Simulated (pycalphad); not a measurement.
Source of the numbers: pycalphad with the COST 507 light-alloy database (1999); pressure 1 atm. These are 1990s assessments: newer ones move some temperatures and phases. Diffusion is slow at the low end, where real alloys seldom reach equilibrium.

Molar enthalpy of Mg-1.74Cu-4.16Zn (at.%) in equilibrium (SER reference):

```csv
T (K),H (kJ/mol),phases
1050,29.28,liquid
1010,27.90,liquid
970,26.51,liquid
930,25.12,liquid
910,24.42,liquid
890,23.73,liquid
850,19.49,liquid + hcp
810,16.31,hcp + liquid
770,14.19,hcp + liquid
730,12.50,hcp + liquid
710,10.08,hcp + LAVES_C15
690,9.48,hcp + LAVES_C15
650,8.29,hcp + LAVES_C15
610,7.12,hcp + LAVES_C15
570,5.97,hcp + LAVES_C15
530,4.84,hcp + LAVES_C15
490,3.73,hcp + LAVES_C15
450,2.63,hcp + LAVES_C15 + LAVES_C36
410,1.54,hcp + LAVES_C15 + LAVES_C36
370,0.48,hcp + LAVES_C15 + LAVES_C36
```

Cooling from 890 K to 710 K, across the freezing range, releases 13.7 kJ/mol, or 512 J/g. The slope is 34 J/(mol K) in the liquid and 30 J/(mol K) just below the solidus, where it includes any heat of precipitation. Liquidus 875 K, solidus 710 K. Changes were sought between steps of 20 K, so a narrower field can be missed.

Database names, with the compositions (at.%) that they take in these runs: LAVES_C15: Zn 41-45 Mg 33 Cu 22-26; LAVES_C36: Zn 50 Mg 33 Cu 17.
